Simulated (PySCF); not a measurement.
Gas-phase reaction: H2SiO = SiH2 + O

Method: PySCF energies plus ideal-gas RRHO corrections (1 bar). † marks an energy on the PBE0/def2-TZVP geometry and frequencies; other levels use their own. CCSD(T) freezes the core. 6-31G* has spherical d functions here. Open shells (unrestricted): O (multiplicity 3, electronic degeneracy 9); the rest are closed-shell singlets. Spin-orbit splitting is ignored; it lowers the true energy and changes the entropy of O. B3LYP is the form with VWN-RPA correlation. H2SiO: computed as isolated molecules; such fragments, hydroxides, amides, oligomers or adducts are transient or little studied in the gas. CCSD(T) isn't extrapolated to the basis-set limit; its ΔH°(298 K) is 534.2 kJ in def2-SVP and 588.9 kJ in def2-TZVPP. The harmonic model lacks anharmonicity and excited electronic states, which grow with temperature; levels with a mode under 35 cm⁻¹ are left out. Warning, large T1 diagnostic: H2SiO (CCSD(T)/def2-TZVPP†).

```tsv
level	ΔE electronic, kJ	ΔH°(298 K), kJ	ΔS°(298 K), J/K	ΔG°(1000 K), kJ
B3LYP/def2-TZVP†	614	601	134	464
CCSD(T)/def2-TZVPP†	601	589	134	451
HF/6-31G*	342	328	135	188
HF/def2-TZVP†	378	365	134	227
M06-2X/def2-TZVP†	618	606	134	468
PBE/def2-TZVP†	655	642	134	505
PBE0/def2-TZVP	611	599	134	461
LDA/def2-TZVP†	752	740	134	602
ωB97M-V/def2-TZVP†	617	605	134	467
```
ΔH° is lowest at HF/6-31G* and highest at LDA/def2-TZVP†. No reference value is set beside these.
